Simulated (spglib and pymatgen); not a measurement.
Space group Cc (No. 9); a = 9.050 Å, b = 5.233 Å, c = 14.903 Å, α = 90.00°, β = 99.21°, γ = 90.00°

```json
[
 {"atom": "Al", "site": "4a", "symmetry": "1", "x": "0.3328", "y": "0.0659", "z": "0.5020"},
 {"atom": "Al", "site": "4a", "symmetry": "1", "x": "0.1684", "y": "0.4312", "z": "0.0021"},
 {"atom": "Si", "site": "4a", "symmetry": "1", "x": "0.0644", "y": "0.2812", "z": "0.1885"},
 {"atom": "Si", "site": "4a", "symmetry": "1", "x": "0.2360", "y": "0.2338", "z": "0.6896"},
 {"atom": "H", "site": "4a", "symmetry": "1", "x": "0.4207", "y": "0.3231", "z": "0.0886"},
 {"atom": "H", "site": "4a", "symmetry": "1", "x": "0.1077", "y": "0.0791", "z": "0.8838"},
 {"atom": "H", "site": "4a", "symmetry": "1", "x": "0.2896", "y": "0.3973", "z": "0.3731"},
 {"atom": "H", "site": "4a", "symmetry": "1", "x": "0.4640", "y": "0.1172", "z": "0.8783"},
 {"atom": "O", "site": "4a", "symmetry": "1", "x": "0.1361", "y": "0.0020", "z": "0.2199"},
 {"atom": "O", "site": "4a", "symmetry": "1", "x": "0.1796", "y": "0.5041", "z": "0.2351"},
 {"atom": "O", "site": "4a", "symmetry": "1", "x": "0.4121", "y": "0.1956", "z": "0.7361"},
 {"atom": "O", "site": "4a", "symmetry": "1", "x": "0.0232", "y": "0.3188", "z": "0.0794"},
 {"atom": "O", "site": "4a", "symmetry": "1", "x": "0.2177", "y": "0.7379", "z": "0.0798"},
 {"atom": "O", "site": "4a", "symmetry": "1", "x": "0.3249", "y": "0.2355", "z": "0.0766"},
 {"atom": "O", "site": "4a", "symmetry": "1", "x": "0.1778", "y": "0.1285", "z": "0.9368"},
 {"atom": "O", "site": "4a", "symmetry": "1", "x": "0.2897", "y": "0.3720", "z": "0.4378"},
 {"atom": "O", "site": "4a", "symmetry": "1", "x": "0.4840", "y": "0.0433", "z": "0.9388"}
]
```

**Question.** Do the factor-group analysis of the Γ-point phonons.

**Answer.** Point group m, 34 atoms in the primitive cell, 102 modes. Γ = 51A' + 51A''. Acoustic: 2A' + A''. IR active: 49A' + 50A''. Raman active: 49A' + 50A''. Silent: none. (Labels as in phonopy's character tables, standard setting.)

**Question.** Can this crystal be polar, piezoelectric or chiral, and how many independent tensor components has it?

**Answer.** 
| Quantity | Value |
|---|---|
| Point group | m |
| Centre of inversion | no |
| Chiral (Sohncke) group | no |
| Spontaneous polarisation | allowed, components x, z |
| Dielectric tensor | 4 independent; non-zero ε11, ε22, ε33, ε13 |
| Piezoelectric tensor | 10 independent; non-zero d11, d12, d13, d15, d24, d26, d31, d32, d33, d35 |
| Elastic tensor | 13 independent; non-zero C11, C12, C13, C15, C22, C23, C25, C33, C35, C44, C46, C55, C66 |

(Cartesian frame: b along y, a along x; Voigt indices.)

Coordinates from mp-1198588 of the Materials Project (computed, not measured). Analysis: spglib and pymatgen, 0.01 Å.
